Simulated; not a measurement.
Input file for the program: R-BLYP/def2-TZVPPD on CH4 (SMILES C). Files ending in .json are basis or fitting sets from the Basis Set Exchange.

Input for the program:
```yaml
crystal:
  periodic: [false, false, false]
  atoms:
    - {symbol: C, position_ang: [0.05591694, -0.03853514, 4.59178416]}
    - {symbol: H, position_ang: [-0.20243362, 0.99507572, 4.36349537]}
    - {symbol: H, position_ang: [0.60931131, -0.07562163, 5.52984056]}
    - {symbol: H, position_ang: [-0.85741174, -0.62517293, 4.68581886]}
    - {symbol: H, position_ang: [0.66437511, -0.44510697, 3.78539797]}
basis:
  gaussian:
    orbitals: def2-TZVPPD.json
hamiltonian:
  xc: {name: BLYP}
scf: {lower_state_search: off}
```

The head of its log:

```
WARN dft: RAYON_NUM_THREADS=1 ignored (pool sized by the plan → 1); use --threads N
Functional definition: BLYP
these checks for a lower state are left out or cut short: stability, starts, cluster_reference, orbital_swaps, neighbouring_geometries, increment
integrals: 0.01 GiB planned
410 factors; their error is unknown
mean field: 0.20 GiB planned
mean field evaluation 1: about -1093.9092 eV, gradient 6.0e1 eV
mean field evaluation 2: about -1083.7978 eV, gradient 7.9e1 eV
```

Task: Predict the final total energy.

Result: -40.5016 hartree.
